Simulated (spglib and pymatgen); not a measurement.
```cif
data_Cu2Dy2Ga6
_chemical_formula_sum 'Dy2 Ga6 Cu2'
_space_group_name_H-M_alt 'I-4m2'
_space_group_IT_number 119
_space_group_name_Hall 'I -4 -2'
_cell_length_a 4.03951
_cell_length_b 4.03951
_cell_length_c 10.64766
_cell_angle_alpha 90.000
_cell_angle_beta 90.000
_cell_angle_gamma 90.000
loop_
_atom_site_label
_atom_site_type_symbol
_atom_site_symmetry_multiplicity
_atom_site_Wyckoff_symbol
_atom_site_fract_x
_atom_site_fract_y
_atom_site_fract_z
_atom_site_occupancy
Dy1 Dy 2 a 0.00000 0.00000 0.00000 1
Ga1 Ga 4 e 0.00000 0.00000 0.38659 1
Ga2 Ga 2 c 0.00000 0.50000 0.25000 1
Cu1 Cu 2 d 0.50000 0.00000 0.25000 1
```

### Question
Which lines does a powder of this crystal give with Fe Kα radiation (λ = 1.93735 Å)?

### Answer
Simulated powder pattern, Fe Kα, λ = 1.93735 Å (kinematic, ideal powder, no thermal factors, no anomalous dispersion; the 30 strongest lines at most, above 1 %, up to 2θ = 90°):

| 2θ (°) | d (Å) | I/Imax (%) | hkl |
|---|---|---|---|
| 20.97 | 5.324 | 2.2 | (002) |
| 29.72 | 3.777 | 6.7 | (101) |
| 39.65 | 2.856 | 18 | (110) |
| 42.61 | 2.666 | 64 | (103) |
| 42.68 | 2.662 | 7.4 | (004) |
| 45.27 | 2.517 | 100 | (112) |
| 57.32 | 2.020 | 49 | (200) |
| 59.66 | 1.947 | 6.0 | (114) |
| 61.89 | 1.884 | 34 | (105) |
| 65.90 | 1.781 | 1.8 | (211) |
| 73.98 | 1.610 | 27 | (213) |
| 74.03 | 1.609 | 6.3 | (204) |
| 79.98 | 1.507 | 11 | (116) |
| 85.42 | 1.428 | 17 | (220) |
| 85.76 | 1.424 | 2.6 | (107) |
| 89.36 | 1.378 | 27 | (215) |

The structure is the DFT-relaxed one (GGA, GGA+U or r2SCAN) of Materials Project entry mp-1225592. (spglib and pymatgen; tolerance 0.01 Å.)
